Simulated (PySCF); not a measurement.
Computed shifts of a molecule CH₄O₂Si, KT2/pcSseg-1 run with PySCF, GIAO, gas phase, equivalent atoms averaged, in ppm (number of nuclei): ¹³C: 169.4 (1). ²⁹Si: -84.1 (1). ¹H: 6.26 (1), 4.43 (3). References: ¹⁷O against H2O (σ = 330.4 ppm); ¹³C against TMS (σ = 185.1 ppm); ²⁹Si against TMS (σ = 361.9 ppm); ¹H against TMS (σ = 31.47 ppm), references at their B3LYP-D3(BJ)/def2-TZVP geometries, non-relativistic. Coordinates come from a ωB97X-D3(BJ)/def2-SVP optimisation. Other conformers were not sampled.

### Question
Which molecule gave these data?
(A) C1O[SiH2]O1
(B) O=C(O)[SiH3]
(C) O=C[SiH2]O
(D) CO[Si]O

### Answer
B, O=C(O)[SiH3]
